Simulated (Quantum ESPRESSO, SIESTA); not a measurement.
A SIESTA input for a self-consistent single point of LiMg (P1, 4 atoms in the cell) (DFT, GGA PBEsol, numerical atomic orbitals TZP, PseudoDojo PBEsol standard norm-conserving potentials (rewritten from UPF to PSML)):

```
# files in the folder: Li.psml Mg.psml (PseudoDojo PBEsol standard)
SystemName  LiMg
SystemLabel LiMg

NumberOfAtoms                4
NumberOfSpecies              2
%block ChemicalSpeciesLabel
  1 3 Li
  2 12 Mg
%endblock ChemicalSpeciesLabel
LatticeConstant              1.0 Ang
%block LatticeVectors
     5.583134000   -1.513208000    0.000000000
     5.583134000    1.513208000    0.000000000
    -2.397399000    0.000000000    4.668521000
%endblock LatticeVectors
AtomicCoordinatesFormat      Fractional
%block AtomicCoordinatesAndAtomicSpecies
     0.387753000    0.354685000    0.717320000  1
     0.603720000    0.638912000    0.289722000  1
     0.131777000    0.127682000    0.798598000  2
     0.876751000    0.878721000    0.194360000  2
%endblock AtomicCoordinatesAndAtomicSpecies

XC.functional                GGA
XC.authors                   PBEsol
PAO.BasisSize                TZP
PAO.EnergyShift              0.005 Ry
PAO.Polarization.NonPerturbative true
MeshCutoff                   350 Ry
%block kgrid.MonkhorstPack
    7   0   0  0.0
    0   7   0  0.0
    0   0   4  0.0
%endblock kgrid.MonkhorstPack
OccupationFunction           FD
ElectronicTemperature        0.136 eV

MaxSCFIterations             150
SCF.Mixer.Method             Pulay
SCF.Mixer.Weight             0.1
SCF.Mixer.History            6
SCF.DM.Tolerance             1.0E-04
Diag.ParallelOverK           true
WriteForces                  true
```

### Question
Give the Quantum ESPRESSO input for the same structure, mesh, smearing and functional.

### Answer
One input that does it (others would too):

```fortran
&CONTROL
 calculation = 'scf'
 prefix = 'run'
 outdir = './tmp'
 pseudo_dir = './'
 tprnfor = .true.
 tstress = .true.
/
&SYSTEM
 ibrav = 0
 celldm(1) = 10.9312422074
 nat = 4
 ntyp = 2
 ecutwfc = 40
 ecutrho = 200
 occupations = 'smearing'
 smearing = 'fd'
 degauss = 0.0099958
/
&ELECTRONS
 conv_thr = 1.0e-11
/
ATOMIC_SPECIES
Li     6.9400  li_pbesol_v1.4.uspp.F.UPF
Mg    24.3050  mg_pbesol_v1.4.uspp.F.UPF
CELL_PARAMETERS {alat}
   0.9651779713    -0.2615941204     0.0000000000
   0.9651779713     0.2615941204     0.0000000000
  -0.4144476388     0.0000000000     0.8070652840
ATOMIC_POSITIONS {alat}
Li    0.4192932224   -0.0086503944    0.5789240695
Li    1.0792864340    0.0092060203    0.2338245682
Mg   -0.0805529442   -0.0010712279    0.6445207217
Mg    1.6137908605    0.0005153404    0.1568612086
K_POINTS {automatic}
7 7 4  0 0 0
```

Basis, cutoffs, solver keys and any potentials are the target program's own. This input uses DFT, PBEsol, plane waves, GBRV 1.5 ultrasoft (PBESOL) pseudopotentials.

The starting cell comes from a database of computed structures (which also holds hypothetical and non-ambient phases and stackings), without a prior relaxation at this level. Its atoms were displaced at random from the sites of space group no. 12. For this run, on top of that: lattice scaled by 0.98.
